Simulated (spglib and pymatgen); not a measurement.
**Rb$_{3}$MnBr$_{5}$ in I4/mcm**

Space group I4/mcm (No. 140); a = b = 9.2576 Å, c = 15.1998 Å, α = β = γ = 90.00°

```
atom  site  symmetry       x       y       z
----  ----  --------  ------  ------  ------
Rb      4a       422  0.0000  0.0000  0.2500
Rb      8h      m.2m  0.1590  0.3410  0.0000
Mn      4b      -42m  0.0000  0.5000  0.2500
Br     16l       ..m  0.3506  0.1494  0.1498
Br      4c     4/m..  0.0000  0.0000  0.0000
```

**Question.** Generate every atomic position in the conventional cell.

**Answer.** 36 atoms, in fractional coordinates:

| atom | x | y | z |
|---|---|---|---|
| Rb | 0.0000 | 0.0000 | 0.2500 |
| Rb | 0.0000 | 0.0000 | 0.7500 |
| Rb | 0.5000 | 0.5000 | 0.2500 |
| Rb | 0.5000 | 0.5000 | 0.7500 |
| Rb | 0.1590 | 0.3410 | 0.0000 |
| Rb | 0.1590 | 0.6590 | 0.5000 |
| Rb | 0.3410 | 0.1590 | 0.5000 |
| Rb | 0.3410 | 0.8410 | 0.0000 |
| Rb | 0.6590 | 0.1590 | 0.0000 |
| Rb | 0.6590 | 0.8410 | 0.5000 |
| Rb | 0.8410 | 0.3410 | 0.5000 |
| Rb | 0.8410 | 0.6590 | 0.0000 |
| Mn | 0.0000 | 0.5000 | 0.2500 |
| Mn | 0.0000 | 0.5000 | 0.7500 |
| Mn | 0.5000 | 0.0000 | 0.2500 |
| Mn | 0.5000 | 0.0000 | 0.7500 |
| Br | 0.1494 | 0.3506 | 0.3502 |
| Br | 0.1494 | 0.3506 | 0.6498 |
| Br | 0.1494 | 0.6494 | 0.1498 |
| Br | 0.1494 | 0.6494 | 0.8502 |
| Br | 0.3506 | 0.1494 | 0.1498 |
| Br | 0.3506 | 0.1494 | 0.8502 |
| Br | 0.3506 | 0.8506 | 0.3502 |
| Br | 0.3506 | 0.8506 | 0.6498 |
| Br | 0.6494 | 0.1494 | 0.3502 |
| Br | 0.6494 | 0.1494 | 0.6498 |
| Br | 0.6494 | 0.8506 | 0.1498 |
| Br | 0.6494 | 0.8506 | 0.8502 |
| Br | 0.8506 | 0.3506 | 0.1498 |
| Br | 0.8506 | 0.3506 | 0.8502 |
| Br | 0.8506 | 0.6494 | 0.3502 |
| Br | 0.8506 | 0.6494 | 0.6498 |
| Br | 0.0000 | 0.0000 | 0.0000 |
| Br | 0.0000 | 0.0000 | 0.5000 |
| Br | 0.5000 | 0.5000 | 0.0000 |
| Br | 0.5000 | 0.5000 | 0.5000 |

Coordinates from mp-1209364 of the Materials Project (computed, not measured). By spglib and pymatgen, symprec 0.01 Å.
